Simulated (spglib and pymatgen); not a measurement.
Input:

```yaml
crystal:
  lattice:
    - [0.00000, 3.88917, 5.45834]
    - [3.87249, 0.00000, 5.45834]
    - [3.87249, 3.88917, 0.00000]
  atoms:
    - { symbol: Zn, position: [0.00662, 0.00662, 0.99338] }
    - { symbol: Cu, position: [0.74081, 0.74081, 0.75919] }
    - { symbol: Cu, position: [0.24081, 0.24081, 0.25919] }
    - { symbol: Ge, position: [0.50737, 0.50737, 0.49263] }
    - { symbol: Se, position: [0.12671, 0.61719, 0.38281] }
    - { symbol: Se, position: [0.61719, 0.12671, 0.87329] }
    - { symbol: S, position: [0.87223, 0.38825, 0.12777] }
    - { symbol: S, position: [0.38825, 0.87223, 0.61175] }
```

**Question.** Determine the space group and list the independent atoms.

**Answer.** Orthorhombic, point group mm2, Pearson symbol oF32; the primitive cell holds 8 atoms. Sites, in one of the equivalent choices of origin:

Space group Fmm2 (No. 42); a = 7.7450 Å, b = 7.7783 Å, c = 10.9167 Å, α = β = γ = 90.00°

| atom | site | symmetry | x | y | z |
|---|---|---|---|---|---|
| Zn | 4a | mm2 | 0.0000 | 0.0000 | 0.9934 |
| Cu | 8b | ..2 | 0.2500 | 0.2500 | 0.2592 |
| Ge | 4a | mm2 | 0.0000 | 0.0000 | 0.4926 |
| Se | 8c | m.. | 0.0000 | 0.2548 | 0.1280 |
| S | 8d | .m. | 0.2420 | 0.0000 | 0.3698 |

Structure: Materials Project mp-1215643, relaxed with DFT. Analysis: spglib and pymatgen, 0.01 Å.
